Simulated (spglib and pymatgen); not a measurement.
**Al₂Cu₂Bi₂S₃Cl₈: a form to analyse**

Space group P6₃/m (No. 176); a = b = 6.6101 Å, c = 23.4219 Å, α = β = 90.00°, γ = 120.00°

```json
[
 {"atom": "Al", "site": "4f", "symmetry": "3..", "x": "0.3333", "y": "0.6667", "z": "0.0774"},
 {"atom": "Cu", "site": "2c", "symmetry": "-6..", "x": "0.3333", "y": "0.6667", "z": "0.2500"},
 {"atom": "Cu", "site": "2a", "symmetry": "-6..", "x": "0.0000", "y": "0.0000", "z": "0.2500"},
 {"atom": "Bi", "site": "4f", "symmetry": "3..", "x": "0.6667", "y": "0.3333", "z": "0.1753"},
 {"atom": "S", "site": "6h", "symmetry": "m..", "x": "0.3547", "y": "0.3326", "z": "0.2500"},
 {"atom": "Cl", "site": "4f", "symmetry": "3..", "x": "0.6667", "y": "0.3333", "z": "0.0125"},
 {"atom": "Cl", "site": "12i", "symmetry": "1", "x": "0.0913", "y": "0.3321", "z": "0.1150"}
]
```

Primitive lattice vectors (Å):
```
 6.6101   0.0000   0.0000
-3.3051   5.7245   0.0000
 0.0000   0.0000  23.4219
```

Q: Give the reciprocal lattice vectors (with 2π) and the volume of the Brillouin zone.

A: rows in 1/Å:
```
0.9505  0.5488  0.0000
0.0000  1.0976  0.0000
0.0000  0.0000  0.2683
```

Zone volume 0.2799 Å⁻³.

Q: Reduce the Γ-centred 4×4×1 Monkhorst–Pack mesh by symmetry and time reversal: how many points are left?

A: 4 of 16.

Structure: Materials Project mp-1195160, relaxed with DFT. Analysis: spglib and pymatgen, 0.01 Å.
